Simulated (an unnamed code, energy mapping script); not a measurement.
# ReAg2Cl6 monolayer: energy mapping under PBE+U (1.65 eV), part 2 of 2

Aim: the exchange couplings of ReAg2Cl6 monolayer from the energies of a few collinear orders, and the ordering temperature that they give.

PBE with U = 1.65 eV on Re d, ortho-atomic projectors; plane waves, U on orthogonalised atomic orbitals unless named otherwise, collinear spin, no spin–orbit coupling.

So far. Step 4 (Run 1 (parallel; cell A, 18 atoms)): The run ends ferromagnetic.

## 5. Compensated +− start in cell A (18 atoms)

This order reverses 4 of the 6 neighbours at 6.57 Å, counted for an average magnetic atom.

The input, input.yaml:

```yaml
crystal:
  lattice:
    - [6.573300123, 0.0, 0.0]
    - [-6.573300124, 11.385289786, 0.0]
    - [0.0, 0.0, 17.717371]
  atoms:
    - { symbol: Re, position: [0.0, 0.0, 0.5], spin: 2.0 }
    - { symbol: Re, position: [0.0, 0.5, 0.5], spin: -2.0 }
    - { symbol: Cl, position: [0.266255333, 0.156438834, 0.576687] }
    - { symbol: Cl, position: [0.266255333, 0.656438834, 0.576687] }
    - { symbol: Cl, position: [0.046622333, 0.366872334, 0.576687] }
    - { symbol: Cl, position: [0.046622333, 0.866872333, 0.576687] }
    - { symbol: Cl, position: [0.687122333, 0.476688834, 0.576687] }
    - { symbol: Cl, position: [0.687122333, 0.976688834, 0.576687] }
    - { symbol: Cl, position: [0.733744667, 0.343561166, 0.423313] }
    - { symbol: Cl, position: [0.733744667, 0.843561166, 0.423313] }
    - { symbol: Cl, position: [0.953377667, 0.133127666, 0.423313] }
    - { symbol: Cl, position: [0.953377667, 0.633127666, 0.423313] }
    - { symbol: Cl, position: [0.312877667, 0.023311166, 0.423313] }
    - { symbol: Cl, position: [0.312877667, 0.523311166, 0.423313] }
    - { symbol: Ag, position: [0.333333333, 0.333333334, 0.43609] }
    - { symbol: Ag, position: [0.333333333, 0.833333333, 0.43609] }
    - { symbol: Ag, position: [0.666666667, 0.166666666, 0.56391] }
    - { symbol: Ag, position: [0.666666667, 0.666666667, 0.56391] }
magnetization:
  spin_polarized: true
kpoints:
  mp_grid: { grid: [5, 3, 1] }
hamiltonian:
  xc: pbe
  hubbard:
    sites:
      - { species: Re, l: d, u_eff: 1.65 }
      - { site: 0, l: d, u_eff: 1.65, starting_ns: [{ spin: up, occupation_matrix: re1_major }, { spin: down, occupation_matrix: re1_minor }] }
      - { site: 1, l: d, u_eff: 1.65, starting_ns: [{ spin: up, occupation_matrix: re1_minor }, { spin: down, occupation_matrix: re1_major }] }
    projectors: ortho-atomic
    occupation_matrices:
      re1_major:
        matrix:
          - [0.984, 0.0, 0.0, 0.0, 0.0]
          - [0.0, 0.634, 0.0, -0.227, -0.09]
          - [0.0, 0.0, 0.634, -0.09, 0.227]
          - [0.0, -0.227, -0.09, 0.809, 0.0]
          - [0.0, -0.09, 0.227, 0.0, 0.809]
      re1_minor:
        matrix:
          - [0.22, 0.0, 0.0, 0.0, 0.0]
          - [0.0, 0.334, 0.0, 0.082, 0.028]
          - [0.0, 0.0, 0.334, 0.028, -0.082]
          - [0.0, 0.082, 0.028, 0.275, 0.0]
          - [0.0, 0.028, -0.082, 0.0, 0.275]
scf:
  occupations: { method: fermi_dirac, width: 0.04 }
output:
  eigenvalues: true
  write_density: true
  write_potential: true
  elf: true
  volumetric_format: npy
```

Launch:

```sh
> dft run input.yaml --threads 4 --pin off --max-ram 8192MiB --backend cpu --events-out ev --progress --plain --runs-dir out
```

Numbers of over 12 decimals in the logs are rounded to 6 here.

Log:

```text
[...]
Crystal: 18 atoms, lattice volume = 1325.949 Å³
Basis set: ecut = 420 eV, 25829 PW (Γ)
Bands: 117, of which v1, the nominal top of the filled ones, is band 95 counted from 1 (94 counted from 0)
Symmetry: 2 space group operations
[...]
k-points: 8 of 15
[...]
Starting moments: Σ|m| = 4 μB on 2 of 18 sites
Starting magnetic order: antiferromagnet; a translation exchanges its spin sublattices: spin-degenerate at every k-point
[...]
WARN: the translation (0, 0.5, 0) carries every atom to within crystal.symmetry.tolerance of an atom of its element with the starting moment reversed, but both spin channels are solved: site 5 translated lies 5.00e-10 (fractional; 6.57e-9 Å) from site 4 (counted from 0 in this solve's list of atoms, which can differ from the deck's where the deck declares a space group, asks for a supercell or sets defects), and one  [...]
SCF iter   1: F=—  HF=-65060.447531 eV  |F-HF|=—  |Δ(HF+E_count)|=         —  Δρ=1.39e-2 (↑1.39e-2 ↓1.39e-2)  dr2=7.71e0  dr2_m=1.17e0  M=0.000 μB ∫|m|=5.925 μB  β_m=1.00  ethr=3.10e-3  ⟨swp⟩=6.0  Hψ=7359  notcnv=0  defer=170
[...]
SCF iter   8: F=—  HF=-65059.370225 eV  |F-HF|=—  |Δ(HF+E_count)|=   5.09e-4  Δρ=1.94e-5 (↑1.94e-5 ↓1.94e-5)  dr2=4.16e-5  dr2_m=1.73e-7  M=0.000 μB ∫|m|=6.347 μB  β_m=0.30  ethr=7.59e-8  ⟨swp⟩=2.0  Hψ=2832  notcnv=0  defer=176
[...]
spin-set hold released at iteration 8 (settled: charge residual and site-moment steps within their bounds): the magnetisation degrees of freedom join the quasi-Newton model from the next iteration; the mixer history was flushed
SCF iter   9: F=—  HF=-65059.370181 eV  |F-HF|=—  |Δ(HF+E_count)|=   4.35e-5  Δρ=7.80e-6 (↑7.80e-6 ↓7.80e-6)  dr2=2.91e-6  dr2_m=9.61e-8  M=0.000 μB ∫|m|=6.347 μB  β_m=0.64  ethr=2.19e-8  ⟨swp⟩=2.0  Hψ=2640  notcnv=0  defer=176
[...]
SCF iter  13: F=-65059.370410 eV  HF=-65059.370410 eV  |F-HF|=1.53e-8  |Δ(HF+E_count)|=   4.46e-8  Δρ=6.11e-7 (↑6.11e-7 ↓6.11e-7)  dr2=1.73e-8  dr2_m=4.98e-10  M=0.000 μB ∫|m|=6.346 μB  ethr=7.43e-12  ⟨swp⟩=2.0  Hψ=5675  notcnv=0
SCF 1 converged in 13 iterations: F = -65059.370410 eV  dr2 = 1.73e-8
[...]
SCF converged after 13 iterations
Magnetization: 0.0000 μB (95.0000 up, 95.0000 down)
Absolute magnetization: 6.3478 μB (∫|ρ↑−ρ↓|, with the PAW one-centre terms)
[...]
Per-site moments (μB) at R_I (Å): [(1.768567, 0.970861), (-1.768567, 0.970861), (0.036794, 0.970861), (-0.036794, 0.970861), (-0.034789, 0.970861), (0.034789, 0.970861), (-0.040021, 0.970861), (0.040021, 0.970861), (-0.036794, 0.970861), (0.036794, 0.970861), (0.034789, 0.970861), (-0.034789, 0.970861), (0.040021, 0.970861), (-0.040021, 0.970861), (-0.00782686, 1.063176), (0.00782686, 1.063176), (0.00782686, 1.063176), (-0.00782686, 1.063176)]
Free energy (F): -65059.370410 eV
[...]
Internal energy: -65059.370410 eV  (E = F + TS)
E sigma→0 (E₀):  -65059.370410 eV
Fermi energy:    -1.769758 eV
[...]
--- Specified on-site occupations, and those of the state reported ---
  electrons in the specified blocks: 10.6160 specified, 10.6224 found
[...]
--- Band table (eV; the first three rows and the last of 16) ---
  k-point 0 ↑: bands = [... 91 lower, -3.1638, -3.0213, -2.8863, -2.7049, -0.8596, -0.7050, -0.6004, 0.7761, ... 18 higher]
  k-point 1 ↑: bands = [... 91 lower, -3.1702, -3.0261, -2.8034, -2.6951, -0.8612, -0.6740, -0.5910, 0.7077, ... 18 higher]
  k-point 2 ↑: bands = [... 91 lower, -3.1708, -2.8526, -2.8321, -2.7777, -0.7726, -0.7027, -0.6382, 0.7450, ... 18 higher]
  k-point 7 ↓: bands = [... 91 lower, -3.1460, -2.9035, -2.7881, -2.6492, -0.8704, -0.7129, -0.5298, 0.6469, ... 18 higher]
Occupation matrices written to <dir>
```

Elapsed: 79 s, on 4 threads of Arm Neoverse V1, shared host; peak memory 5.2 GiB; 5.2 min of CPU time.

Spin moment in the sphere by atom:

| atom | spin moment in the sphere (μB) |
| --- | --- |
| Re1 | 1.77 |
| Re2 | -1.77 |
| Cl3 | 0.04 |
| Cl4 | -0.04 |
| Cl5 | -0.03 |
| Cl6 | 0.03 |
| Cl7 | -0.04 |
| Cl8 | 0.04 |
| Cl9 | -0.04 |
| Cl10 | 0.04 |
| Cl11 | 0.03 |
| Cl12 | -0.03 |
| Cl13 | 0.04 |
| Cl14 | -0.04 |
| Ag15 | -0.01 |
| Ag16 | 0.01 |
| Ag17 | 0.01 |
| Ag18 | -0.01 |

The run ends antiferromagnetic, 16.22 meV a magnetic atom below the parallel order of its cell.

Spin density in the cb plane at fractional x = 0.313, with atoms of Cl and Ag within 0.2 Å of it.

Ten even steps from '0' (-3.31 × 1e-2 e/Å³) to '9' (3.31 × 1e-2 e/Å³), each cell a mean:
```
45454555555555556788654445555555555555544545
54545555555555555566555555555555555555544455
44545545555555555554455555555555555555454444
45454555555555555555455555555555555555454544
55545445554544444445554444444444444454454445
45454544444444444445544444444444444445545454
44545454444444444445544312554444444444455554
45445544444444444455555302644444444444554455
44554444444444444455445552013444444444444555
54454544444444444345544554334444444444454544
45454444444444442025654445444444444444445445
45444444444444442023554445444444444444544455
54545444444444443211345554444444444444455454
45454444444444444433444444444444444444455544
55454454444444444445544444444444444444545555
54545444444444444444544444444444444444545455
44454554445455555554445555555555555545545554
54545455555555555554455555555555555554454545
55454545555555555554455687445555555555544445
54554455555555555544444697355555555555445544
55445555555555555544554447986555555555555444
45545455555555555654455445665555555555545455
54545555555555557974345554555555555555554554
54555555555555557976445554555555555555455544
```
Columns run along c (17.7 Å), rows up along b (13.1 Å). Atoms in or near the plane, at fractional coordinates: Cl at (0.42, 0.02), Cl at (0.42, 0.52), Ag at (0.44, 0.33), Ag at (0.44, 0.83).

ELF in the cb plane at fractional x = 0.313, with atoms of Cl and Ag within 0.2 Å of it. It is the smooth field of the valence electrons, not physical close to the nuclei.

Ten even steps from '0' (0.00) to '9' (0.88), each cell a mean:
```
00000000000000258999851001110000000000000000
00000000000000012343210012210000000000000000
00000000000000001234320001100000000000000000
00000000000000012478641000000000000000000000
00000000000000012467641000000000000000000000
00000000000000001234310257642100000000000000
00000000000000000011102799986310000000000000
00000000000000000000005997898520000000000000
00000000000000001222103898998520000000000000
00000000000000257888621478875200000000000000
00000000000001479988962112211000000000000000
00000000000001479956972000000000000000000000
00000000000000258999851001110000000000000000
00000000000000012343210012210000000000000000
00000000000000001234320001100000000000000000
00000000000000012478641000000000000000000000
00000000000000012467641000000000000000000000
00000000000000001234310257642100000000000000
00000000000000000011102799986310000000000000
00000000000000000000005997898520000000000000
00000000000000001222103898998520000000000000
00000000000000257888621478875200000000000000
00000000000001479988962112211000000000000000
00000000000001479956972000000000000000000000
```
Columns run along c (17.7 Å), rows up along b (13.1 Å). Atoms in or near the plane, at fractional coordinates: Cl at (0.42, 0.02), Cl at (0.42, 0.52), Ag at (0.44, 0.33), Ag at (0.44, 0.83).

## 6. From energies to couplings

Each energy difference is a sum of couplings weighted by the pairs that the order reverses. A few near shells are fitted to the differences by least squares. Energies are those extrapolated to zero occupation width, not the free energies F.

Energies from the parallel order of the same cell:

| order | atoms | energy (meV a magnetic atom) | moments (μB) | moments kept as typed | opposed neighbours at 6.57 Å |
| --- | --- | --- | --- | --- | --- |
| parallel | 18 | 0.00 | 1.78 | yes | 0 |
| compensated +− | 18 | -16.22 | 1.77 | yes | 4 |

Fitted to E = −Σ J e·e over ordered pairs of unit vectors (J > 0 favours parallel moments):

| pair | distance (Å) | neighbours | J (meV) |
| --- | --- | --- | --- |
| Re–Re | 6.57 | 6 | -2.03 |

Limits of this fit: couplings between layers, chains or clusters are absent from the fit or under 2 % of the largest, so temperatures below mark short-range order; one energy difference fixes this value, which holds the part of every shell that the order reverses.

In mean field these couplings order at 47.1 K.

## 7. Ordering temperature by Monte Carlo

Mean field ignores fluctuations and overstates the ordering temperature, so the model is also sampled. The heat capacity peaks where order sets in.

Classical unit spins with these couplings on 30×14×1 copies of a cell that holds the lowest order (840 spins), heat-bath sweeps, cooled from random directions, 1500 sweeps to settle and 4500 measured at each temperature, averaged over 4 runs.

| T (K) | heat capacity (k_B a spin) |
| --- | --- |
| 5.65 | 1.09 |
| 9.66 | 1.18 |
| 15.7 | 2.10 |
| 19.7 | 1.22 |
| 23.7 | 0.87 |
| 29.7 | 0.62 |
| 33.7 | 0.52 |
| 37.7 | 0.46 |
| 41.7 | 0.41 |
| 47.8 | 0.36 |
| 51.8 | 0.31 |

The smoothed heat capacity has a broad peak at 15.6 K. An isotropic layer has no long-range order above 0 K, so no order parameter is shown.

## 8. Results

| Property | Result |
| --- | --- |
| lowest order tried | compensated +− |
| largest fitted value, Re–Re at 6.57 Å | -2.03 meV |
| ordering temperature, mean field | 47.1 K |
| heat-capacity peak, Monte Carlo | 15.6 K |

**Reading.** Of the orders tried, ReAg2Cl6 monolayer prefers the order “compensated +−” under PBE+U (1.65 eV), with 4 of 6 neighbours at 6.57 Å opposed. Orders that were not tried, spirals among them, may lie lower. The model's best pattern is not among the orders that were run. The one fitted coupling is the Re–Re pair at 6.57 Å, antiferromagnetic at -2.0 meV. The orders also reverse pairs at 11.39 Å, which are not fitted, so the fitted values hold their part too. No fitted order reverses the pairs at 13.15 Å, so their coupling is unknown and is set to zero in the model. 1 energy difference fixes 1 coupling with none to spare, so the fit tests nothing. In the fitted orders moments change by up to 0.72 % against the parallel run of the same cell, so their size stays put. The fitted couplings above 2 % of the largest link the moments within layers only, where isotropic couplings give no order above 0 K. The peak at 15.6 K marks where short-range order sets in on this finite lattice; real ordering needs anisotropy.

[Logs and program files are shortened in this print: banners, set-up blocks, solver, clock and traceback lines can be left out without a mark of their own.]

[Logs are printed without paths, hosts, clocks, repeated set-up lines and the standing remarks that a program may print on its own settings, such as how far it seeks lower states.]

[Hosts, paths, dates, database ids (printed as entryN), source tags and the programs' standing remarks are cut or masked in the printed files.]

[Where a cell is said to come from a database of computed structures, the database is the Materials Project.]
